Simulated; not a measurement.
**MnSi: a form to analyse**

A model phase of MnSi is hexagonal.

Simulated powder pattern, Fe Kα, λ = 1.93735 Å (kinematic, ideal powder, no thermal factors, no anomalous dispersion; the 18 strongest lines at most, above 1 %, up to 2θ = 90°):

```
2θ (°)  I/Imax (%)
------  ----------
31.97           15
48.67           32
51.50           19
59.42          100
66.84           17
71.39          7.3
86.92           11
```

Task: Assign Miller indices and find the cell.

Result: Centring P, a = b = 2.7145 Å, c = 7.0352 Å, α = β = 90.00°, γ = 120.00°. Lines: 31.97° (0002), 48.67° (1 0 -1 0), 51.50° (1 0 -1 1), 59.42° (1 0 -1 2), 66.84° (0004), 71.39° (1 0 -1 3), 86.92° (1 0 -1 4). The structure behind the pattern has space group P6₃/mmc (No. 194); the lines alone need not fix it.

The structure was relaxed: PBEsol, magnetic, in a state not proven the lowest, no dispersion term. This is a model phase: the elements were set into a structure type, and it need not exist. Analysis: spglib and pymatgen, 0.01 Å.
